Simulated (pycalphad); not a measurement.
## Phase fractions of Cu-0.5Y (at.%)

Source of the numbers: pycalphad with the COST 507 light-alloy database (1999); pressure 1 atm. These are 1990s assessments: newer ones move some temperatures and phases. Amounts are mole fractions of atoms. Kinetics are ignored, which matters at the lower temperatures.

```
T (°C)  LIQUID  FCC_A1   CU6Y
------  ------  ------  -----
1102     1.000       -      -
1027     0.135   0.865      -
952          …       …      -
877          -   0.961  0.039
802          -   0.962  0.038
727          -   0.962  0.038
652          -   0.963  0.037
577          -   0.963  0.037
502          -   0.964  0.036
427          -   0.964  0.036
352          -   0.965  0.035
277          -   0.965  0.035
```

### Question
Fill in the missing entries.

### Answer

- 952, LIQUID: 0.072
- 952, FCC_A1: 0.928

Database names, with the compositions (at.%) that they take in these runs: CU6Y: Cu 85-87 Y 13-15. FCC_A1 is fcc.
